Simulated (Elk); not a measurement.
Band structure of In3Pd2 (P1, 5 atoms in the cell).

```
In3Pd2
1.0
    4.56122     0.00000     0.00000
   -2.28061     3.95013     0.00000
    0.00000     0.00000     5.56368
In Pd
3 2
Cartesian
 -0.00849  -0.03870   0.01557
 -0.03320   2.65759   3.56206
  2.31460   1.35329   1.89689
 -0.02356   2.66440   0.80367
  2.31188   1.26368   4.84916
```

Method of the run: Elk with PBEsol, all-electron FP-LAPW, Elk's shipped species files, default APW+lo basis.

Settings: xctype = 22; swidth = 0.00183747 Ha; ngridk = 5 5 3; rmtscf = 0.89; maxscl = 100.

The starting cell comes from a database of computed structures (which also holds hypothetical and non-ambient phases and stackings), without a prior relaxation at this level. Its atoms were displaced at random from the sites of space group no. 164. Spin polarisation is off. Values depend on the basis (sphere radii, cutoffs, local orbitals), which need not be converged.

Levels in eV from the Fermi level, bands 44 to 51:
```csv
point,44,45,46,47,48,49,50,51
Γ,-1.61,-1.54,1.42,1.64,2.37,2.45,3.30,3.55
M,-2.35,-1.86,-1.67,-1.16,0.71,1.02,3.05,4.66
K,-2.65,-2.60,-0.79,-0.70,1.14,1.68,1.74,2.03
A,-2.50,0.65,2.53,2.72,2.77,3.54,3.73,3.90
L,-2.45,-2.35,-1.70,-0.17,1.41,1.57,2.56,5.68
H,-2.59,-2.25,-2.01,-1.90,-0.35,5.36,5.62,5.68
```

Bands cross the Fermi level along this path, so the cell is metallic at this level.
